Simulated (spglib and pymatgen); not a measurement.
Ta$_{6}$Zn$_{7}$: trigonal, a = 5.0226 Å, b = 5.0226 Å, c = 27.3387 Å, α = 90.00°, β = 90.00°, γ = 120.00°.

**Question.** Give the spacings of the planes (1 -1 0) and (001) and the angle between them.

**Answer.** d(1 -1 0) = 4.350 Å, d(001) = 27.339 Å, angle between normals 90.0°; both lie in the zone [-1 -1 0].

**Question.** Compute d for (3 1 -2) and (-1 2 1) and their interplanar angle.

**Answer.** d(3 1 -2) = 1.202 Å, d(-1 2 1) = 2.501 Å, angle between normals 76.7°; both lie in the zone [5 -1 7].

**Question.** Give the spacings of the planes (3 -1 3) and (-1 3 -1) and the angle between them.

**Answer.** d(3 -1 3) = 1.618 Å, d(-1 3 -1) = 1.641 Å, angle between normals 98.7°; both lie in the zone [-1 0 1].

The structure is the DFT-relaxed one (GGA, GGA+U or r2SCAN) of Materials Project entry mp-1105040. Analysis: spglib and pymatgen, 0.01 Å.
